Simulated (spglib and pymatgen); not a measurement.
Simulated powder pattern, Cu Kα1, λ = 1.54056 Å (kinematic, ideal powder, no thermal factors, no anomalous dispersion; the 14 strongest lines at most, above 1 %, up to 2θ = 90°):

```json
[
 {"2θ (°)": "14.75", "I/Imax (%)": "100"},
 {"2θ (°)": "20.58", "I/Imax (%)": "38"},
 {"2θ (°)": "21.26", "I/Imax (%)": "9.5"},
 {"2θ (°)": "26.23", "I/Imax (%)": "21"},
 {"2θ (°)": "26.85", "I/Imax (%)": "14"},
 {"2θ (°)": "30.74", "I/Imax (%)": "55"},
 {"2θ (°)": "32.92", "I/Imax (%)": "20"},
 {"2θ (°)": "36.82", "I/Imax (%)": "18"},
 {"2θ (°)": "37.73", "I/Imax (%)": "17"},
 {"2θ (°)": "40.45", "I/Imax (%)": "12"},
 {"2θ (°)": "40.87", "I/Imax (%)": "11"},
 {"2θ (°)": "41.86", "I/Imax (%)": "11"},
 {"2θ (°)": "52.13", "I/Imax (%)": "10"},
 {"2θ (°)": "53.51", "I/Imax (%)": "9.4"}
]
```

To which candidate does the pattern belong?
A) CdHClO, P6₃mc (No. 186), a = b = 3.7349 Å, c = 10.4195 Å, α = β = 90.00°, γ = 120.00°
B) MnH6(NCl)2, C2 (No. 5), a = 8.2734 Å, b = 8.3072 Å, c = 3.8291 Å, α = γ = 90.00°, β = 91.86°
C) CdH6(NCl)2, C2 (No. 5), a = 8.6307 Å, b = 8.3531 Å, c = 4.0500 Å, α = γ = 90.00°, β = 92.02°

C, CdH6(NCl)2, C2 (No. 5), a = 8.6307 Å, b = 8.3531 Å, c = 4.0500 Å, α = γ = 90.00°, β = 92.02°

Other candidates: MnH6(NCl)2, DFT-relaxed, Materials Project mp-1221677; CdHClO, DFT-relaxed, Materials Project mp-644222.

The structure is the DFT-relaxed one (GGA, GGA+U or r2SCAN) of Materials Project entry mp-1226730. By spglib and pymatgen, symprec 0.01 Å.
